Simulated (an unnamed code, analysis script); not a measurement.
## Magnetovolume effects in MnI2: cost of one run

unnamed code; unnamed-code DFT without spin polarisation; LDA+U, PAW default. The cell holds 3 atoms.

The database entry behind the starting cell has ideal inner coordinates that were not refined, so it need not match the best structure at ambient conditions.

Input file input.yaml:

```yaml
crystal:
  lattice:
    - [4.48122416, 0.0, 0.0]
    - [-2.24061208, 3.88085396, 0.0]
    - [0.0, 0.0, 7.34662229]
  atoms:
    - { symbol: Mn, position: [0.0, 0.0, 0.0] }
    - { symbol: I, position: [0.3333333333, 0.6666666667, 0.25] }
    - { symbol: I, position: [0.6666666667, 0.3333333333, 0.75] }
kpoints:
  mp_grid: { grid: [5, 5, 3] }
hamiltonian:
  xc: lda
  hubbard: { sites: [{ species: Mn, l: d, u_eff: 5.2 }] }
scf:
  occupations: { method: fermi_dirac, width: 0.05 }
  max_iter: 120
  convergence: { dr2_threshold: 1.0e-08 }
basis:
  ecutwfc: 420.0
output:
  stress: true
```

Command:

```bash
$ dft run input.yaml --threads 1 --pin off --max-ram 2048MiB --backend cpu --events-out ev --progress --plain --runs-dir out
```

For reference, a run of the same kind (3 atoms, 12 k-points, 33 bands, 2,297 plane waves and two spins; 12 SCF cycles) took 7 s and 0.42 GiB on the same hardware.

What time and memory should one allow on 1 thread of Arm Neoverse V2, shared host?

A cutoff of 420 eV is a sphere of radius 10.5 Å⁻¹, so a cell of 128 Å³ holds about V·G³/6π² = 2,497 plane waves. At two electrons a band, the 49 electrons need 25 bands, and 4 more are carried. Symmetry cuts the 5×5×3 mesh from 75 to 12 points. The run has 12 k-points, 29 bands and 2,539 plane waves. Taking the work of a cycle as k-points × spins × bands × plane waves, that is 0.49 times the reference, or 3.4 s at the reference's 12 cycles. The run needed 66 SCF cycles, which makes it about 19 s. One copy of the wavefunctions takes 0.013 GiB at 16 bytes a coefficient, against 0.027 GiB in the reference; grids, projectors and work arrays come on top. Measured: about 33 s, with a peak of 0.42 GiB. The run took longer than this simple count says.

[Logs and program files are shortened in this print: banners, set-up blocks, solver, clock and traceback lines can be left out without a mark of their own.]

[Logs are printed without paths, hosts, clocks, repeated set-up lines and the standing remarks that a program may print on its own settings, such as how far it seeks lower states.]

[Hosts, paths, dates, database ids (printed as entryN), source tags and the programs' standing remarks are cut or masked in the printed files.]

[Where the input sets lower_state_search to off, the program did not look for lower states, so one may exist.]
